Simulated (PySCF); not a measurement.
PySCF input for C4H8Si, SMILES C=C[SiH2]C=C, PBE/def2-TZVP. Geometry: ωB97X-D3(BJ)/def2-SVP. Other conformers were not sampled.

```python
import numpy as np
from pyscf import gto, scf, dft, lo
from pyscf.data import radii
from pyscf.prop.polarizability import rks as pol

mol = gto.M(
    atom='''
    Si    0.00000000    0.00000000    0.66385499
    C    -1.47399404    0.46621533   -0.39447207
    C    -2.64373201   -0.18254521   -0.34463458
    C     1.47399404   -0.46621533   -0.39447206
    C     2.64373201    0.18254520   -0.34463458
    H    -0.41904527   -1.14529028    1.52841889
    H     0.41904526    1.14529029    1.52841889
    H    -1.37745439    1.30365856   -1.09962676
    H    -3.49531369    0.09717544   -0.97708898
    H    -2.80457424   -1.02798079    0.33595177
    H     1.37745438   -1.30365856   -1.09962675
    H     3.49531368   -0.09717544   -0.97708899
    H     2.80457424    1.02798078    0.33595176
    ''',
    basis='def2-TZVP',
    charge=0,
    spin=0,
    symmetry=True,
    max_memory=1600,
    verbose=4,
)
mf = dft.RKS(mol, xc='pbe').density_fit(auxbasis='def2-universal-jkfit')
mf.grids.level = 3
mf.conv_tol = 1e-10
mf.max_cycle = 100
mf.kernel()
mf.analyze()

# [left out here: the lines that compute and print the populations, bond orders and multipoles]
```

It prints:

```
PySCF version 2.14.0

[INPUT] verbose = 4
[INPUT] num. atoms = 13
[INPUT] num. electrons = 46
[INPUT] charge = 0
[INPUT] spin (= nelec alpha-beta = 2S) = 0
[INPUT] symmetry True subgroup None
[INPUT] Mole.unit = angstrom
[INPUT] Symbol           X                Y                Z      unit          X                Y                Z       unit  Magmom
[INPUT]  1 Si     0.000000000000   0.000000000000   0.663854990000 AA    0.000000000000   0.000000000000   1.254504117526 Bohr   0.0
[INPUT]  2 C     -1.473994040000   0.466215330000  -0.394472070000 AA   -2.785445044841   0.881019288774  -0.745444176090 Bohr   0.0
[INPUT]  3 C     -2.643732010000  -0.182545210000  -0.344634580000 AA   -4.995929445646  -0.344960452251  -0.651264969255 Bohr   0.0
[INPUT]  4 C      1.473994040000  -0.466215330000  -0.394472060000 AA    2.785445044841  -0.881019288774  -0.745444157193 Bohr   0.0
[INPUT]  5 C      2.643732010000   0.182545200000  -0.344634580000 AA    4.995929445646   0.344960433354  -0.651264969255 Bohr   0.0
[INPUT]  6 H     -0.419045270000  -1.145290280000   1.528418890000 AA   -0.791880794094  -2.164284962326   2.888293105712 Bohr   0.0
[INPUT]  7 H      0.419045260000   1.145290290000   1.528418890000 AA    0.791880775197   2.164284981224   2.888293105712 Bohr   0.0
[INPUT]  8 H     -1.377454390000   1.303658560000  -1.099626760000 AA   -2.603011546180   2.463557638345  -2.077993415643 Bohr   0.0
[INPUT]  9 H     -3.495313690000   0.097175440000  -0.977088980000 AA   -6.605185593543   0.183634967634  -1.846430571531 Bohr   0.0
[INPUT] 10 H     -2.804574240000  -1.027980790000   0.335951770000 AA   -5.299877209610  -1.942602154414   0.634856836363 Bohr   0.0
[INPUT] 11 H      1.377454380000  -1.303658560000  -1.099626750000 AA    2.603011527283  -2.463557638345  -2.077993396746 Bohr   0.0
[INPUT] 12 H      3.495313680000  -0.097175440000  -0.977088990000 AA    6.605185574646  -0.183634967634  -1.846430590428 Bohr   0.0
[INPUT] 13 H      2.804574240000   1.027980780000   0.335951760000 AA    5.299877209610   1.942602135517   0.634856817466 Bohr   0.0

nuclear repulsion = 197.790447526666
point group symmetry = C2
symmetry origin: [-1.23243016e-09 -2.46486017e-09 -2.05405013e-09]
symmetry axis x: [ 1.00000000e+00 -5.83730083e-10  3.29712662e-10]
symmetry axis y: [-5.83730082e-10 -1.00000000e+00 -2.35410224e-09]
symmetry axis z: [-3.29712663e-10 -2.35410250e-09  1.00000000e+00]
num. orbitals of irrep A = 105
num. orbitals of irrep B = 104
number of shells = 89
number of NR pGTOs = 311
number of NR cGTOs = 209
basis = def2-TZVP
ecp = {}


******** <class 'pyscf.df.df_jk.DFSymAdaptedRKS'> ********
method = DFSymAdaptedRKS
initial guess = minao
damping factor = 0
level_shift factor = 0
DIIS = <class 'pyscf.scf.diis.CDIIS'>
diis_start_cycle = 1
diis_space = 8
diis_damp = 0
SCF conv_tol = 1e-10
SCF conv_tol_grad = None
SCF max_cycles = 100
direct_scf = False
XC library pyscf.dft.libxc version 7.1.2
    S. Lehtola, C. Steigemann, M. J. T. Oliveira, and M. A. L. Marques,  SoftwareX 7, 1–5 (2018)
XC functionals = pbe
    J. P. Perdew, K. Burke, and M. Ernzerhof,  Phys. Rev. Lett. 77, 3865 (1996)
    J. P. Perdew, K. Burke, and M. Ernzerhof,  Phys. Rev. Lett. 78, 1396 (1997)
    J. P. Perdew, K. Burke, and M. Ernzerhof,  Phys. Rev. Lett. 77, 3865 (1996)
    J. P. Perdew, K. Burke, and M. Ernzerhof,  Phys. Rev. Lett. 78, 1396 (1997)
radial grids:
    Treutler-Ahlrichs [JCP 102, 346 (1995); DOI:10.1063/1.469408] (M4) radial grids

becke partition: Becke, JCP 88, 2547 (1988); DOI:10.1063/1.454033
pruning grids: <function nwchem_prune>
grids dens level: 3
symmetrized grids: True
atomic radii adjust function: <function treutler_atomic_radii_adjust>
small_rho_cutoff = 0
Freeze 0 electrons in irreps []
    46 free electrons in irreps A B
Set gradient conv threshold to 1e-05
Initial guess from minao.
tot grids = 154120
init E= -446.426988259399
HOMO (B) = -0.319926128988881  LUMO (A) = -0.126424447467478  gap/eV = 5.26545
cycle= 1 E= -446.28704239762  delta_E= 0.14  |g|= 0.567  |ddm|= 2.64
HOMO (B) = -0.157249478551272  LUMO (A) = 0.00664836732717333  gap/eV = 4.45989
cycle= 2 E= -446.163913141075  delta_E= 0.123  |g|= 0.861  |ddm|=  1.2
HOMO (B) = -0.247965117212964  LUMO (A) = -0.0637160190802355  gap/eV = 5.01367
cycle= 3 E= -446.367989277888  delta_E= -0.204  |g|= 0.144  |ddm|= 0.859
HOMO (B) = -0.247113689379944  LUMO (A) = -0.0634563536430122  gap/eV = 4.99757
cycle= 4 E= -446.371685228425  delta_E= -0.0037  |g|= 0.0893  |ddm|= 0.142
HOMO (B) = -0.245675922197101  LUMO (A) = -0.0620507713724479  gap/eV = 4.99669
cycle= 5 E= -446.373854377719  delta_E= -0.00217  |g|= 0.0121  |ddm|= 0.0598
HOMO (B) = -0.245822788065807  LUMO (A) = -0.0622217451087508  gap/eV = 4.99604
cycle= 6 E= -446.373906781551  delta_E= -5.24e-05  |g|= 0.00221  |ddm|= 0.0148
HOMO (B) = -0.245812491853803  LUMO (A) = -0.0622191476783911  gap/eV = 4.99583
cycle= 7 E= -446.373908128828  delta_E= -1.35e-06  |g|= 0.000306  |ddm|= 0.00232
[...]
pop of  1 C 3dyz          0.00127
pop of  1 C 3dz^2         0.00050
pop of  1 C 3dxz          0.00119
pop of  1 C 3dx2-y2       0.00077
pop of  1 C 4dxy          0.00024
pop of  1 C 4dyz          0.00023
pop of  1 C 4dz^2         0.00014
pop of  1 C 4dxz          0.00029
pop of  1 C 4dx2-y2       0.00035
pop of  1 C 4f-3          0.00060
pop of  1 C 4f-2          0.00019
pop of  1 C 4f-1          0.00029
pop of  1 C 4f+0          0.00027
pop of  1 C 4f+1          0.00034
pop of  1 C 4f+2          0.00065
pop of  1 C 4f+3          0.00017
pop of  2 C 1s            1.99985
pop of  2 C 2s            1.03389
pop of  2 C 3s            0.00349
pop of  2 C 4s            0.00049
pop of  2 C 5s            0.00005
pop of  2 C 2px           1.07275
pop of  2 C 2py           1.04948
pop of  2 C 2pz           1.04124
pop of  2 C 3px           0.00416
pop of  2 C 3py           0.00363
pop of  2 C 3pz           0.00292
pop of  2 C 4px           0.00101
pop of  2 C 4py           0.00058
pop of  2 C 4pz           0.00053
pop of  2 C 3dxy          0.00125
pop of  2 C 3dyz          0.00140
pop of  2 C 3dz^2         0.00053
pop of  2 C 3dxz          0.00083
pop of  2 C 3dx2-y2       0.00090
pop of  2 C 4dxy          0.00011
pop of  2 C 4dyz          0.00009
pop of  2 C 4dz^2         0.00002
pop of  2 C 4dxz          0.00024
pop of  2 C 4dx2-y2       0.00021
pop of  2 C 4f-3          0.00052
pop of  2 C 4f-2          0.00023
pop of  2 C 4f-1          0.00023
pop of  2 C 4f+0          0.00025
pop of  2 C 4f+1          0.00026
pop of  2 C 4f+2          0.00053
pop of  2 C 4f+3          0.00016
pop of  3 C 1s            1.99985
pop of  3 C 2s            1.06715
pop of  3 C 3s            0.00283
pop of  3 C 4s            0.00152
pop of  3 C 5s            0.00016
pop of  3 C 2px           1.11597
pop of  3 C 2py           1.06053
pop of  3 C 2pz           1.07124
pop of  3 C 3px           0.00312
pop of  3 C 3py           0.00281
pop of  3 C 3pz           0.00240
pop of  3 C 4px           0.00104
pop of  3 C 4py           0.00051
pop of  3 C 4pz           0.00045
pop of  3 C 3dxy          0.00104
pop of  3 C 3dyz          0.00127
pop of  3 C 3dz^2         0.00050
pop of  3 C 3dxz          0.00119
pop of  3 C 3dx2-y2       0.00077
pop of  3 C 4dxy          0.00024
pop of  3 C 4dyz          0.00023
pop of  3 C 4dz^2         0.00014
pop of  3 C 4dxz          0.00029
pop of  3 C 4dx2-y2       0.00035
pop of  3 C 4f-3          0.00060
pop of  3 C 4f-2          0.00019
pop of  3 C 4f-1          0.00029
pop of  3 C 4f+0          0.00027
pop of  3 C 4f+1          0.00034
pop of  3 C 4f+2          0.00065
pop of  3 C 4f+3          0.00017
pop of  4 C 1s            1.99985
pop of  4 C 2s            1.03389
pop of  4 C 3s            0.00349
pop of  4 C 4s            0.00049
pop of  4 C 5s            0.00005
pop of  4 C 2px           1.07275
pop of  4 C 2py           1.04948
pop of  4 C 2pz           1.04124
pop of  4 C 3px           0.00416
pop of  4 C 3py           0.00363
pop of  4 C 3pz           0.00292
pop of  4 C 4px           0.00101
pop of  4 C 4py           0.00058
pop of  4 C 4pz           0.00053
pop of  4 C 3dxy          0.00125
pop of  4 C 3dyz          0.00140
pop of  4 C 3dz^2         0.00053
pop of  4 C 3dxz          0.00083
pop of  4 C 3dx2-y2       0.00090
pop of  4 C 4dxy          0.00011
pop of  4 C 4dyz          0.00009
pop of  4 C 4dz^2         0.00002
pop of  4 C 4dxz          0.00024
pop of  4 C 4dx2-y2       0.00021
pop of  4 C 4f-3          0.00052
pop of  4 C 4f-2          0.00023
pop of  4 C 4f-1          0.00023
pop of  4 C 4f+0          0.00025
pop of  4 C 4f+1          0.00026
pop of  4 C 4f+2          0.00053
pop of  4 C 4f+3          0.00016
pop of  5 H 1s            1.08689
pop of  5 H 2s            0.00274
pop of  5 H 3s            0.00067
pop of  5 H 2px           0.00026
pop of  5 H 2py           0.00193
pop of  5 H 2pz           0.00102
pop of  6 H 1s            1.08689
pop of  6 H 2s            0.00274
pop of  6 H 3s            0.00067
pop of  6 H 2px           0.00026
pop of  6 H 2py           0.00193
pop of  6 H 2pz           0.00102
pop of  7 H 1s            0.86723
pop of  7 H 2s            0.00457
pop of  7 H 3s            0.00255
pop of  7 H 2px           0.00007
pop of  7 H 2py           0.00043
pop of  7 H 2pz           0.00036
pop of  8 H 1s            0.87022
pop of  8 H 2s            0.00484
pop of  8 H 3s            0.00265
pop of  8 H 2px           0.00043
pop of  8 H 2py           0.00016
pop of  8 H 2pz           0.00034
pop of  9 H 1s            0.87354
pop of  9 H 2s            0.00451
pop of  9 H 3s            0.00263
pop of  9 H 2px           0.00007
pop of  9 H 2py           0.00051
pop of  9 H 2pz           0.00039
pop of  10 H 1s           0.86723
pop of  10 H 2s           0.00457
pop of  10 H 3s           0.00255
pop of  10 H 2px          0.00007
pop of  10 H 2py          0.00043
pop of  10 H 2pz          0.00036
pop of  11 H 1s           0.87022
pop of  11 H 2s           0.00484
pop of  11 H 3s           0.00265
pop of  11 H 2px          0.00043
pop of  11 H 2py          0.00016
pop of  11 H 2pz          0.00034
pop of  12 H 1s           0.87354
pop of  12 H 2s           0.00451
pop of  12 H 3s           0.00263
pop of  12 H 2px          0.00007
pop of  12 H 2py          0.00051
pop of  12 H 2pz          0.00039
 [note: PySCF takes these on meta-Lowdin orbitals]
 ** Mulliken atomic charges  **
charge of    0Si =      0.57791
charge of    1C =     -0.33810
charge of    2C =     -0.22183
charge of    3C =     -0.33810
charge of    4C =     -0.22183
charge of    5H =     -0.09352
charge of    6H =     -0.09352
charge of    7H =      0.12480
charge of    8H =      0.12135
charge of    9H =      0.11834
charge of   10H =      0.12480
charge of   11H =      0.12135
charge of   12H =      0.11834
Dipole moment(X, Y, Z, Debye): -0.00000, -0.00000, -0.71991
Mulliken charges [ 0.2228 -0.1829 -0.2383 -0.1829 -0.2383 -0.0365 -0.0365  0.1086  0.1173
  0.1204  0.1086  0.1173  0.1204] spin [0. 0. 0. 0. 0. 0. 0. 0. 0. 0. 0. 0. 0.]
lowdin charges [ 0.3058 -0.3062 -0.2125 -0.3062 -0.2125 -0.0195 -0.0195  0.1405  0.1211
  0.1237  0.1405  0.1211  0.1237] spin [0. 0. 0. 0. 0. 0. 0. 0. 0. 0. 0. 0. 0.]
meta_lowdin charges [ 0.5779 -0.3381 -0.2218 -0.3381 -0.2218 -0.0935 -0.0935  0.1248  0.1214
  0.1183  0.1248  0.1214  0.1183] spin [0. 0. 0. 0. 0. 0. 0. 0. 0. 0. 0. 0. 0.]
IAO charges [ 0.7343 -0.4193 -0.2781 -0.4193 -0.2781 -0.1207 -0.1207  0.1544  0.15
  0.1466  0.1544  0.15    0.1466] spin [0. 0. 0. 0. 0. 0. 0. 0. 0. 0. 0. 0. 0.]
bond order Si1-C2: Mayer 0.999, Wiberg (Lowdin) 1.125
bond order Si1-C3: Mayer 0.086, Wiberg (Lowdin) 0.276
bond order C2-C3: Mayer 1.934, Wiberg (Lowdin) 2.221
bond order Si1-C4: Mayer 0.999, Wiberg (Lowdin) 1.125
bond order Si1-C5: Mayer 0.086, Wiberg (Lowdin) 0.276
bond order C4-C5: Mayer 1.934, Wiberg (Lowdin) 2.221
bond order Si1-H6: Mayer 0.930, Wiberg (Lowdin) 0.897
bond order Si1-H7: Mayer 0.930, Wiberg (Lowdin) 0.897
bond order C2-H8: Mayer 0.921, Wiberg (Lowdin) 0.837
bond order C3-H8: Mayer 0.005, Wiberg (Lowdin) 0.118
bond order C2-H9: Mayer 0.013, Wiberg (Lowdin) 0.117
bond order C3-H9: Mayer 0.940, Wiberg (Lowdin) 0.892
bond order C2-H10: Mayer 0.003, Wiberg (Lowdin) 0.113
bond order C3-H10: Mayer 0.945, Wiberg (Lowdin) 0.888
bond order C4-H11: Mayer 0.921, Wiberg (Lowdin) 0.837
bond order C5-H11: Mayer 0.005, Wiberg (Lowdin) 0.118
bond order C4-H12: Mayer 0.013, Wiberg (Lowdin) 0.117
bond order C5-H12: Mayer 0.940, Wiberg (Lowdin) 0.892
bond order C4-H13: Mayer 0.003, Wiberg (Lowdin) 0.113
bond order C5-H13: Mayer 0.945, Wiberg (Lowdin) 0.888
dipole / D [-0.     -0.     -0.7199] traceless quadrupole (Buckingham) / D A [[ 3.9627  1.2484  0.    ]
 [ 1.2484 -1.1903  0.    ]
 [ 0.      0.     -2.7724]]
ESP charges [ 0.2428 -0.1812 -0.3775 -0.1812 -0.3775 -0.057  -0.057   0.1498  0.1677
  0.1768  0.1498  0.1677  0.1768]
Isotropic polarizability 78.3253187015
Polarizability anisotropy 46.0693385152
```

The calculation finished and met its thresholds.
